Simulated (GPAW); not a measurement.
# N K ELNES/XANES of rock-salt (TiN)₁₋ₓ(ZrN)ₓ at x = 0.875 from DFT, part 2 of 3

What does the N K edge look like in rock-salt (TiN)₁₋ₓ(ZrN)ₓ at x = 0.875?

GPAW 26.7.0; X-ray absorption from dipole matrix elements to empty bands, plane-wave PAW LDA.

So far. Step 3 (Ground state of the crystal): The mesh shows no gap, so the system is treated as a metal and the core electron is put at the Fermi level (neutral cell).

### Step 5. Spectrum with XCH, N atom 4

The holes are 6.4 Å apart. In GPAW the data set carries the hole's charge, so charge=0 means a charged cell and charge=-1 a neutral one. The excited electron is kept in the cell, where it fills the lowest empty states and screens the hole. After the field has converged, empty bands are computed with the density fixed and the dipole matrix elements are summed.

The absorber has 1 Ti at 2.22 Å, 4 Zr at 2.27 Å and 1 Zr at 2.31 Å (distorted octahedral).

The input, xas.py:

```python
import numpy as np
from ase import Atoms
from ase.parallel import parprint, paropen
from gpaw import GPAW, PW, FermiDirac, Mixer, MixerDif, setup_paths
from gpaw.test import gen
setup_paths.insert(0, '.')
gen('N', name='fch1s', xcname='LDA', corehole=(1, 0, 1), write_xml=True)
from gpaw.mpi import world
world.barrier()

atoms = Atoms('ZrNZrNZrNZrNTiNZrNZrNZrN',
    cell=[[0, 4.53575, 4.53575],
     [4.53575, 0, 4.53575],
     [4.53575, 4.53575, 0]],
    scaled_positions=[[0.9997942, 0.0007612, 0.9996533],
     [0.7493701, 0.2509434, 0.2494931],
     [0.9996288, 0.000813, 0.4995135],
     [0.745215, 0.2457071, 0.7540871],
     [0.9993656, 0.5009527, 0.9997122],
     [0.7448341, 0.7554079, 0.2446954],
     [0.9989501, 0.5009292, 0.4992529],
     [0.7451145, 0.7552003, 0.7543096],
     [0.5011559, 0.0007292, 0.0005606],
     [0.2547188, 0.2457971, 0.2448968],
     [0.5001196, 0.0004228, 0.4992806],
     [0.2541929, 0.2466339, 0.7541996],
     [0.499707, 0.5007556, 0.9997083],
     [0.2545572, 0.7551775, 0.2449713],
     [0.5000816, 0.500551, 0.4994935],
     [0.2499217, 0.7505791, 0.7495499]],
    pbc=True)
atoms.calc = calc = GPAW(legacy_gpaw=True, mode=PW(500, force_complex_dtype=True), xc='LDA', setups={3: 'fch1s'},
    kpts={'size': (4, 4, 4), 'gamma': True}, occupations=FermiDirac(0.1),
    charge=-1, mixer=Mixer(0.1, 5, 50), maxiter=150,
    convergence={'density': 0.0001, 'eigenstates': 1e-6}, txt='scf.txt')
energy = atoms.get_potential_energy() + calc.get_reference_energy()
ef = calc.get_fermi_level()
out = dict(energy=energy, fermi=ef, forces=atoms.get_forces().tolist())
parprint(f'all-electron energy {energy:.4f} eV, Fermi level {ef:.4f} eV')
ev = np.array([[calc.get_eigenvalues(k, s) for k in range(len(calc.get_ibz_k_points()))] for s in range(calc.get_number_of_spins())])
out['homo'], out['lumo'], out['counts'] = ev[ev < ef].max(), ev[ev > ef].min(), sorted(set((ev < ef).sum((0, 2)).tolist()))
out['filled'] = (ev[:, 0] < ef).sum(1).tolist()

from ase.units import Ha
from gpaw.xas import dipole_matrix_elements
nb = int(calc.get_number_of_electrons() / 2) + 137
top, nb = nb, nb + 8 + nb // 12
nscf = calc.fixed_density(kpts={'size': (6, 6, 6), 'gamma': True}, nbands=nb,
    convergence={'bands': top, 'eigenstates': 5e-3}, maxiter=60, txt='nscf.txt')
cell = atoms.cell.array
ops = [cell.T @ U.T @ np.linalg.inv(cell.T) for U in nscf.wfs.kd.symmetry.op_scc]
E = np.arange(-6, 30, 0.1)
fwhm = np.interp(E, [4, 25], [0.9, 3.5])
Y, X, zero, highest = 0, 0, 1e9, 1e9
for spin in range(nscf.get_number_of_spins()):
    wfs = nscf.wfs
    mine = wfs.bd.get_slice()  # this rank's bands
    A = dipole_matrix_elements(wfs.setups[3])
    eps = np.zeros((wfs.kd.nibzkpts, nb))
    d = np.zeros((3, A.shape[1], wfs.kd.nibzkpts, nb), complex)
    for kpt in wfs.kpt_u:
        if kpt.s == spin and 3 in kpt.P_ani:
            eps[kpt.k, mine] = kpt.eps_n * Ha
            d[:, :, kpt.k, mine] = (kpt.weight * wfs.nspins / 2) ** 0.5 * np.inner(A, kpt.P_ani[3])
    world.sum(eps)
    world.sum(d)
    T = np.einsum('amkn,bmkn->abkn', d, d.conj()).real
    T = sum(np.einsum('ai,ijkn,bj->abkn', R, T, R) for R in ops) / len(ops)
    empty = eps > ef
    zero, highest = min(zero, eps[empty].min()), min(highest, eps[:, top - 1].min())
    lines = [(eps, T, empty)] if spin == 0 else lines + [(eps, T, empty)]
for eps, T, empty in lines:
    f = np.einsum('aakn->akn', T).reshape(3, -1)
    x = eps.ravel() - zero
    w = np.interp(x, E, fwhm) / 2.35482
    g = np.exp(-0.5 * ((E[:, None] - x) / w) ** 2) / (w * (2 * np.pi) ** 0.5)
    Y = Y + (f * empty.ravel()) @ g.T
    X = X + (f * ~empty.ravel()) @ g.T
out.update(E=E.round(2).tolist(), xas=Y.tolist(), xes=X.tolist(), zero=zero, valid=highest - zero, nk=len(eps), nb=nb)
for i in range(0, len(E), 10):
    parprint(f'{E[i]:7.2f}', *(f'{v:10.3e}' for v in Y[:, i]))
import json
with paropen('out.json', 'w') as f:
    json.dump(out, f)
```

The run is started by

```
$ OMP_NUM_THREADS=1 mpirun -n 4 gpaw python xas.py
```

Numbers of over 12 decimals in the logs are rounded to 6 here.

Output:

```text
Input parameters:
  charge: -1
  convergence: {density: 0.0001,
                eigenstates: 1e-06}
  kpts: {gamma: True,
         size: (4, 4, 4)}
  maxiter: 150
  mixer: {backend: pulay,
          beta: 0.1,
          method: separate,
          nmaxold: 5,
          weight: 50}
  mode: {ecut: 500.0,
         force_complex_dtype: True,
         name: pw}
  occupations: {fixmagmom: False,
                name: fermi-dirac,
                width: 0.1}
  setups: {3: fch1s}

Initialize ...

[... PAW data sets ...]

Reference energy: -719030.143229  # eV

Spin-paired calculation

[... convergence settings ...]
Symmetries present (total): 1
  [... symmetry matrices ...]

64 k-points: 4 x 4 x 4 Monkhorst-Pack grid + [1/8,1/8,1/8]
36 k-points in the irreducible part of the Brillouin zone
       k-points in crystal coordinates                weights
   0:     0.00000000    0.00000000    0.00000000          1/64
   1:     0.00000000    0.00000000    0.25000000          2/64
   2:     0.00000000    0.00000000    0.50000000          1/64
   3:     0.00000000    0.25000000   -0.25000000          2/64
   4:     0.00000000    0.25000000    0.00000000          2/64
   5:     0.00000000    0.25000000    0.25000000          2/64
   6:     0.00000000    0.25000000    0.50000000          2/64
   7:     0.00000000    0.50000000    0.00000000          1/64
   8:     0.00000000    0.50000000    0.25000000          2/64
   9:     0.00000000    0.50000000    0.50000000          1/64
          ...
  35:     0.50000000    0.50000000    0.50000000          1/64

Wave functions: Plane wave expansion
  Cutoff energy: 500.000 eV
  Number of coefficients (min, max): 4693, 4766
  Pulay-stress correction: 0.000000 eV/Ang^3 (de/decut=0.000000)
  Using FFTW library
  Wavefunction extrapolation:
    Improved wavefunction reuse through dual PAW basis

Occupation numbers: Fermi-Dirac:
  width: 0.1000  # eV

Eigensolver
   Davidson(niter=2)

Densities:
  Coarse grid: 35*35*35 grid
  Fine grid: 70*70*70 grid
  Total Charge: 0.000000

Density mixing:
  Method: separate
  Backend: pulay
  Linear mixing parameter: 0.1
  old densities: 5
  Width of damping distribution: 1.1
  Damping of long wavelength oscillations: 50

[... Hamiltonian set-up ...]
Number of atoms: 16
Number of atomic orbitals: 136
Number of bands in calculation: 87
Number of valence electrons: 137
Bands to converge: occupied

... initialized

Initializing position-dependent things.

Density initialized from atomic densities
Creating initial wave functions:
  87 bands from LCAO basis set

                             Zr
                     Zr    N
                       Zr
                    N
                Zr   N     Zr
              N     Zr    N

                   N
              Zr    N
       Ti    N

Atomic positions and initial magnetic moments

Positions:
   0 Zr     4.537630    9.068994    4.538269    ( 0.0000,  0.0000,  0.0000)
   1 N      2.269855    4.530594    4.537172    ( 0.0000,  0.0000,  0.0000)
   2 Zr     2.269356    6.799735    4.537754    ( 0.0000,  0.0000,  0.0000)
   3 N      4.534817    6.800460    4.494575    ( 0.0000,  0.0000,  0.0000)
   4 Zr     6.806641    9.067317    6.805069    ( 0.0000,  0.0000,  0.0000)
   5 N      4.536219    4.488258    6.804723    ( 0.0000,  0.0000,  0.0000)
   6 Zr     4.536576    6.795474    6.803078    ( 0.0000,  0.0000,  0.0000)
[...]
13 N      4.536425    2.265736    4.579904    ( 0.0000,  0.0000,  0.0000)
  14 Zr     4.535952    4.533823    4.538619    ( 0.0000,  0.0000,  0.0000)
  15 N      6.804210    4.533353    4.538022    ( 0.0000,  0.0000,  0.0000)

Unit cell:
           periodic     x           y           z      points  spacing
  1. axis:    yes    0.000000    4.535750    4.535750    35     0.1496
  2. axis:    yes    4.535750    0.000000    4.535750    35     0.1496
  3. axis:    yes    4.535750    4.535750    0.000000    35     0.1496

  Lengths:   6.414519   6.414519   6.414519
  Angles:   60.000000  60.000000  60.000000

Effective grid spacing dv^(1/3) = 0.1633

iter:   1  -200.512435
iter:   2  -189.854639   -0.36  -0.99
iter:   3  -180.220788   +0.04  -1.10
iter:   4  -180.537486   -0.93  -1.48
iter:   5  -180.466975   -1.69  -1.50
iter:   6  -180.436145   -1.98  -1.58
iter:   7  -180.248695   -1.49  -1.79
iter:   8  -180.228303   -2.60  -2.37
iter:   9  -180.219883c  -2.49  -2.44
iter:  10  -180.229244c  -2.28  -2.59
iter:  11  -180.213728c  -3.58  -2.61
iter:  12  -180.207819c  -3.17  -2.76
iter:  13  -180.208184c  -3.65  -3.27
iter:  14  -180.208036c  -4.73  -3.46
iter:  15  -180.208099c  -5.16  -3.62
iter:  16  -180.208139c  -5.28  -3.78
iter:  17  -180.208052c  -5.34  -3.91
iter:  18  -180.208070c  -6.20c -3.97
iter:  19  -180.208061c  -6.36c -4.11c

Converged after 19 iterations.

Dipole moment: (-0.324587, 0.646079, -0.052598) |e|*Ang

Energy contributions relative to reference atoms: (reference = -719030.143229)

Kinetic:        +86.359611
Potential:      -99.868126
External:        +0.000000
XC:            -167.807600
Entropy (-ST):   -0.251420
Local:           +1.233763
SIC:             +0.000000
--------------------------
Free energy:   -180.333771
Extrapolated:  -180.208061

Showing only first 2 kpts
 Kpt  Band  Eigenvalues  Occupancy
  0    66      9.99436    2.00000
  0    67     12.17770    1.98131
  0    68     12.17895    1.98108
  0    69     12.17919    1.98104

  1    66     10.48792    2.00000
  1    67     12.52392    1.53760
  1    68     12.58646    1.28034
[...]
Fermi level: 12.64407

No gap
No difference between direct/indirect transitions

Forces in eV/Ang:
  0 Zr   -0.00512    0.95249    0.04076
  1 N    -0.00911    0.02210   -0.01046
  2 Zr   -0.97663    0.01011    0.04826
  3 N     0.02639    0.00614   -0.14377
  4 Zr   -0.01471    0.01376   -0.00632
  5 N     0.01157   -0.06709    0.07742
  6 Zr   -0.01323    0.02157    0.86834
[...]
13 N     0.00753   -0.00087    0.01548
 14 Zr    0.01493   -0.97941    0.03295
 15 N     0.00662   -0.01166   -0.02151
Scalar-relativistic atomic LDA calculation for N (Nitrogen, Z=7)
Core hole in 1s state (1s occupation: 1.0)
300 radial gridpoints.
|------------------------------------------------|
|------------------------------------------------|
[... the atom generator's iteration count ...]

Energy contributions:
-------------------------
Kinetic:      +38.530757
XC:            -4.452581
Potential:    -72.816894
-------------------------
Total:        -38.738717

state      eigenvalue         ekin         rmax
-----------------------------------------------
1s^1.0 :   -16.643762    23.347388        0.145
2s^2.0 :    -1.332146     3.154276        0.915
2p^3.0 :    -0.925852     2.958273        0.782
-----------------------------------------------
(units: Bohr and Hartree)

Generating PAW setup
Kinetic energy of the core from tauc = 23.362075
Cutoffs:
rc(s)=1.140
rc(p)=1.000
rc(d)=1.090
rc(vbar)=1.120
rc(comp)=1.090
rc(nct)=1.140

Kinetic energy of the core states: 23.347388
Charge: 1.0
Core electrons: 1.0
Valence electrons: 5.0
Pseudo-core charge: 0.003881
Shape function alpha=8.417
Pseudo-electron charge 4.904142
state    eigenvalue         norm
--------------------------------
2s(2) :    -1.332146     1.098259
*s    :    -0.332146
2p(3) :    -0.925852     0.901248
*p    :     0.074148
*d    :     0.000000
--------------------------------

Diagonalizing with gridspacing h=0.050

state   all-electron     PAW
-------------------------------
2s:      -1.332146    -1.333594
2p:      -0.925852    -0.929974
*d:                   -0.063788
*f:                   -0.013854
-------------------------------
all-electron energy -719210.3513 eV, Fermi level 12.6441 eV
[...]
27.00  1.622e-04  1.621e-04  1.522e-04
  28.00  1.199e-04  1.200e-04  1.148e-04
  29.00  7.834e-05  7.842e-05  7.953e-05
```

Wall time 15 min (4 MPI ranks of Arm Neoverse V2, shared host); peak memory 1.2 GiB.

The N K spectrum, N atom 4, excited-electron core hole (neutral cell) (energy from the lowest empty level; intensity scaled to a mean of 1 over the first 20 eV):

```tsv
E (eV)	isotropic	ε ∥ x	ε ∥ z
-2.0	0.00	0.00	0.00
-1.5	0.00	0.00	0.00
-1.0	0.01	0.01	0.01
-0.5	0.14	0.15	0.12
0.0	0.70	0.77	0.57
0.5	1.21	1.33	0.97
1.0	1.36	1.40	1.29
1.5	1.63	1.36	2.16
2.0	2.01	1.27	3.49
2.5	1.97	1.41	3.10
3.0	1.80	1.65	2.09
3.5	1.35	1.37	1.31
4.0	1.05	1.09	0.97
4.5	1.20	1.21	1.19
5.0	1.40	1.40	1.41
5.5	1.52	1.47	1.62
6.0	1.66	1.71	1.55
6.5	1.71	2.07	1.01
7.0	1.69	2.23	0.61
7.5	1.46	1.91	0.57
8.0	1.22	1.45	0.77
8.5	1.14	1.17	1.08
9.0	1.05	0.96	1.24
9.5	0.91	0.77	1.18
10.0	0.84	0.69	1.13
10.5	0.94	0.80	1.21
11.0	1.14	1.05	1.32
11.5	1.26	1.26	1.26
12.0	1.18	1.24	1.06
12.5	0.95	0.99	0.85
13.0	0.70	0.69	0.70
13.5	0.52	0.48	0.61
14.0	0.45	0.39	0.56
14.5	0.44	0.38	0.55
15.0	0.45	0.40	0.54
15.5	0.45	0.42	0.50
16.0	0.41	0.40	0.42
16.5	0.34	0.35	0.33
17.0	0.28	0.29	0.28
17.5	0.26	0.25	0.26
18.0	0.27	0.26	0.29
18.5	0.31	0.30	0.33
19.0	0.36	0.35	0.38
19.5	0.41	0.40	0.42
20.0	0.45	0.44	0.46
20.5	0.49	0.49	0.51
21.0	0.55	0.54	0.58
21.5	0.64	0.63	0.67
22.0	0.75	0.73	0.78
22.5	0.87	0.86	0.89
23.0	0.98	0.98	0.99
23.5	1.09	1.10	1.07
24.0	1.19	1.22	1.15
24.5	1.30	1.33	1.24
25.0	1.39	1.43	1.33
25.5	1.47	1.50	1.40
26.0	1.49	1.53	1.43
26.5	1.45	1.48	1.39
27.0	1.34	1.37	1.29
27.5	1.18	1.21	1.14
28.0	1.00	1.01	0.97
28.5	0.82	0.83	0.81
29.0	0.67	0.66	0.67
29.5	0.55	0.54	0.57
```

Main maxima below 24 eV (height): 2.2 eV (2.04), 6.7 eV (1.72) and 11.6 eV (1.26). A K edge sees empty p states; the first features are N p mixed into the empty d states of the Ti and Zr neighbours, and the broad ones above probably into the cations' higher empty bands.

The total-energy difference is 401.67 eV. One term is added: -7.76 eV, since the hole is spin-paired here and a spin-polarised one costs that much less in the free atom (computed apart). The photon energy is then 393.91 eV. The functional leaves an error in such absolute values: in the free atom LDA prices this hole 3.5 eV below PBE (computed apart), and PBE is itself good to a few eV.

### Step 6. Reference energy of the cell

The absorbing element, whose data set is made anew, changes for the next run, so it gets a reference energy of its own.

The input, scf.py:

```python
import numpy as np
from ase import Atoms
from ase.parallel import parprint, paropen
from gpaw import GPAW, PW, FermiDirac, Mixer, MixerDif, setup_paths
from gpaw.test import gen
setup_paths.insert(0, '.')
gen('Ti', name='nch1s', xcname='LDA', corehole=(1, 0, 0), write_xml=True)
from gpaw.mpi import world
world.barrier()

atoms = Atoms('ZrNZrNZrNZrNTiNZrNZrNZrN',
    cell=[[0, 4.53575, 4.53575],
     [4.53575, 0, 4.53575],
     [4.53575, 4.53575, 0]],
    scaled_positions=[[0.9997942, 0.0007612, 0.9996533],
     [0.7493701, 0.2509434, 0.2494931],
     [0.9996288, 0.000813, 0.4995135],
     [0.745215, 0.2457071, 0.7540871],
     [0.9993656, 0.5009527, 0.9997122],
     [0.7448341, 0.7554079, 0.2446954],
     [0.9989501, 0.5009292, 0.4992529],
     [0.7451145, 0.7552003, 0.7543096],
     [0.5011559, 0.0007292, 0.0005606],
     [0.2547188, 0.2457971, 0.2448968],
     [0.5001196, 0.0004228, 0.4992806],
     [0.2541929, 0.2466339, 0.7541996],
     [0.499707, 0.5007556, 0.9997083],
     [0.2545572, 0.7551775, 0.2449713],
     [0.5000816, 0.500551, 0.4994935],
     [0.2499217, 0.7505791, 0.7495499]],
    pbc=True)
atoms.calc = calc = GPAW(legacy_gpaw=True, mode=PW(500, force_complex_dtype=True), xc='LDA', setups={8: 'nch1s'},
    kpts={'size': (4, 4, 4), 'gamma': True}, occupations=FermiDirac(0.1),
    charge=0, mixer=Mixer(0.1, 5, 50), maxiter=150,
    convergence={'density': 0.0001, 'eigenstates': 1e-6}, txt='scf.txt')
energy = atoms.get_potential_energy() + calc.get_reference_energy()
ef = calc.get_fermi_level()
out = dict(energy=energy, fermi=ef, forces=atoms.get_forces().tolist())
parprint(f'all-electron energy {energy:.4f} eV, Fermi level {ef:.4f} eV')
ev = np.array([[calc.get_eigenvalues(k, s) for k in range(len(calc.get_ibz_k_points()))] for s in range(calc.get_number_of_spins())])
out['homo'], out['lumo'], out['counts'] = ev[ev < ef].max(), ev[ev > ef].min(), sorted(set((ev < ef).sum((0, 2)).tolist()))
out['filled'] = (ev[:, 0] < ef).sum(1).tolist()
import json
with paropen('out.json', 'w') as f:
    json.dump(out, f)
```

The run is started by

```
$ OMP_NUM_THREADS=1 mpirun -n 4 gpaw python scf.py
```

Output:

```text
Input parameters:
  convergence: {density: 0.0001,
                eigenstates: 1e-06}
  kpts: {gamma: True,
         size: (4, 4, 4)}
  maxiter: 150
  mixer: {backend: pulay,
          beta: 0.1,
          method: separate,
          nmaxold: 5,
          weight: 50}
  mode: {ecut: 500.0,
         force_complex_dtype: True,
         name: pw}
  occupations: {fixmagmom: False,
                name: fermi-dirac,
[...]
4s(2) :    -0.168799     0.990650
3p(6) :    -1.425558     0.436626
4p(0) :    -0.056429     0.981035
3d(2) :    -0.164024     0.588737
*d    :     0.835976
--------------------------------

Diagonalizing with gridspacing h=0.050

state   all-electron     PAW
-------------------------------
3s:      -2.287902    -2.288205
3p:      -1.425558    -1.426242
3d:      -0.164024    -0.164519
*f:                    0.065395
-------------------------------
all-electron energy -719612.0254 eV, Fermi level 12.5952 eV
[key lines of the parts left out:]
Converged after 18 iterations.
Dipole moment: (-0.325823, 0.404162, -0.049512) |e|*Ang
Free energy:   -165.275528
Fermi level: 12.59517
```

Elapsed: 2.7 min, on 4 MPI ranks; peak memory 0.43 GiB.

Reference energy: -719612.025 eV with the cores included.

[end of part 2 of 3]

[Banner, clock and machine lines of the logs are left out without a mark of their own.]

[Logs are printed without paths, hosts, clocks, repeated set-up lines and the standing remarks that a program may print on its own settings, such as how far it seeks lower states.]

[Hosts, paths, dates, database ids (printed as entryN), source tags and the programs' standing remarks are cut or masked in the printed files.]

[Lists of maxima count a maximum above −3 eV only where it reaches 4 % of the highest in the window and stands out from its surroundings by 2 % of it (1.5 % where it reaches 55 %); shoulders and weaker maxima are passed over, and of the rest the first, up to two pre-edge ones and the few strongest are named.]
